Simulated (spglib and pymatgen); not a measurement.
## VP₂: one structure

Space group C2/m (No. 12); a = 8.411 Å, b = 3.115 Å, c = 7.155 Å, α = 90.00°, β = 119.25°, γ = 90.00°

```tsv
atom	site	symmetry	x	y	z
V	4i	m	0.1565	0.0000	0.6984
P	4i	m	0.1423	0.0000	0.0303
P	4i	m	0.3995	0.0000	0.5969
```

Compute the powder pattern for neutron radiation (λ = 1.5401 Å).

Simulated powder pattern, neutron, λ = 1.5401 Å (kinematic, ideal powder, no thermal factors, coherent scattering alone; the 30 strongest lines at most, above 1 %, up to 2θ = 90°):

| 2θ (°) | I/Imax (%) | hkl |
|---|---|---|
| 26.95 | 21 | (-2 0 2) |
| 28.56 | 71 | (002) |
| 31.72 | 88 | (-1 1 1) |
| 33.81 | 46 | (201) |
| 36.87 | 100 | (111) |
| 37.83 | 42 | (-2 0 3) |
| 38.31 | 60 | (-1 1 2) |
| 43.26 | 62 | (-4 0 2) |
| 43.43 | 20 | (003) |
| 43.53 | 95 | (-3 1 1) |
| 49.64 | 41 | (400) |
| 50.70 | 48 | (-3 1 3) |
| 55.02 | 13 | (311) |
| 59.26 | 41 | (020) |
| 60.90 | 24 | (203) |
| 61.96 | 86 | (-1 1 4) |
| 64.96 | 32 | (-5 1 1) |
| 66.04 | 63 | (312) |
| 66.16 | 10.0 | (-2 0 5) |
| 66.87 | 26 | (-4 0 5) |
| 67.08 | 33 | (022) |
| 69.74 | 50 | (-5 1 4) |
| 70.00 | 28 | (221) |
| 72.49 | 29 | (-2 2 3) |
| 76.15 | 74 | (-4 2 2)+(005) |
| 76.28 | 17 | (023) |
| 80.87 | 41 | (420) |
| 85.97 | 11 | (403) |
| 86.79 | 42 | (-7 1 3) |
| 88.57 | 22 | (601) |

The structure is the DFT-relaxed one (GGA, GGA+U or r2SCAN) of Materials Project entry mp-9923. (spglib and pymatgen; tolerance 0.01 Å.)
